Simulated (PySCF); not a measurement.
Gas-phase reaction: 3 H3SiOCH3 + 2 CO2 + C3H4 (propyne) → (H2SiO)3 + 4 CH3CHO (ethanal)

Energies from PySCF (xtb for GFN2), thermal terms from the rigid-rotor harmonic-oscillator model, ideal gas at 1 bar. † marks an energy on the PBE0/def2-TZVP geometry and frequencies; other levels use their own. CCSD(T) freezes the core. 6-31G* has spherical d functions here. All species are closed-shell singlets. (H2SiO)3: computed as isolated molecules; such fragments, hydroxides, amides, oligomers or adducts are transient or little studied in the gas. CCSD(T) isn't extrapolated to the basis-set limit. The harmonic model lacks anharmonicity and excited electronic states, which grow with temperature; levels with a mode under 35 cm⁻¹ are left out. Internal rotation in H3SiOCH3, CH3CHO (ethanal) is treated as a harmonic vibration of one conformer, which makes the entropy rough. Soft modes under 120 cm⁻¹ make the harmonic entropy rough for (H2SiO)3.

| level | ΔE electronic, kJ | ΔH°(298 K), kJ | ΔS°(298 K), J/K | ΔG°(1000 K), kJ |
|---|---|---|---|---|
| BLYP/def2-TZVP† | -443 | -424 | -170 | -251 |
| CCSD(T)/def2-SVP† | -449 | -430 | -170 | -257 |
| GFN2-xTB | -264 | -247 | -164 | -79 |
| HF/6-31G* | -491 | -469 | -165 | -301 |
| M06-2X/def2-TZVP† | -529 | -510 | -170 | -337 |
| PBE/def2-SVP | -433 | -416 | -155 | -258 |
| LDA/def2-TZVP† | -541 | -522 | -170 | -349 |
| ωB97M-V/def2-TZVP† | -528 | -509 | -170 | -336 |
ΔH° is lowest at LDA/def2-TZVP† and highest at GFN2-xTB. No reference value is set beside these.
